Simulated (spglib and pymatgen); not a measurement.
```cif
data_Ba8Mo4O24Zn4
_chemical_formula_sum 'Ba8 Zn4 Mo4 O24'
_space_group_name_H-M_alt 'Fm-3m'
_space_group_IT_number 225
_space_group_name_Hall '-F 4 2 3'
_cell_length_a 8.24080
_cell_length_b 8.24080
_cell_length_c 8.24080
_cell_angle_alpha 90.000
_cell_angle_beta 90.000
_cell_angle_gamma 90.000
loop_
_atom_site_label
_atom_site_type_symbol
_atom_site_symmetry_multiplicity
_atom_site_Wyckoff_symbol
_atom_site_fract_x
_atom_site_fract_y
_atom_site_fract_z
_atom_site_occupancy
Ba1 Ba 8 c 0.25000 0.25000 0.25000 1
Zn1 Zn 4 b 0.50000 0.50000 0.50000 1
Mo1 Mo 4 a 0.00000 0.00000 0.00000 1
O1 O 24 e 0.00000 0.00000 0.23762 1
```

**Question.** Describe the stacking of atomic layers parallel to (111) and the surface mesh of an ideal cut.

**Answer.** Surface mesh 5.827 Å × 5.827 Å, angle 120.0°, area 29.41 Å². The stacking repeats (up to a lateral shift) every 4.758 Å. Layers (atoms within 0.1 Å grouped), per mesh:

| layer | height (Å) | atoms | formal charge | gap to next (Å) |
|---|---|---|---|---|
| 1 | 0.04 | Ba O3 | -4 | 1.15 |
| 2 | 1.19 | Mo | +6 | 1.15 |
| 3 | 2.33 | O3 Ba | -4 | 1.23 |
| 4 | 3.57 | Zn | +2 | 1.23 |

With formal charges Ba +2, Zn +2, Mo +6, O -2: every repeat unit of whole layers carries a dipole, Tasker type III (polar); the ideal cut needs charge compensation.

Coordinates from mp-1206097 of the Materials Project (computed, not measured). By spglib and pymatgen, symprec 0.01 Å.
